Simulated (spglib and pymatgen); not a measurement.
Space group P6/mmm (No. 191); a = b = 8.2944 Å, c = 4.3458 Å, α = β = 90.00°, γ = 120.00°

```tsv
atom	site	symmetry	x	y	z
Eu	3f	mmm	0.0000	0.5000	0.0000
Eu	1a	6/mmm	0.0000	0.0000	0.0000
Si	6m	mm2	0.1643	0.3286	0.5000
Pd	2d	-6m2	0.3333	0.6667	0.5000
```

Question: Decompose the zone-centre vibrations into irreducible representations and say which are IR or Raman active.

Answer: Point group 6/mmm, 12 atoms in the primitive cell, 36 modes. Γ = A1g + A2g + 2B1g + E1g + 3E2g + 4A2u + 2B1u + 2B2u + 6E1u + 2E2u. Acoustic: A2u + E1u. IR active: 3A2u + 5E1u. Raman active: A1g + E1g + 3E2g. Silent: A2g + 2B1g + 2B1u + 2B2u + 2E2u. (Labels as in phonopy's character tables, standard setting.)

Structure: Materials Project mp-22765, relaxed with DFT. Worked out with spglib and pymatgen to 0.01 Å.
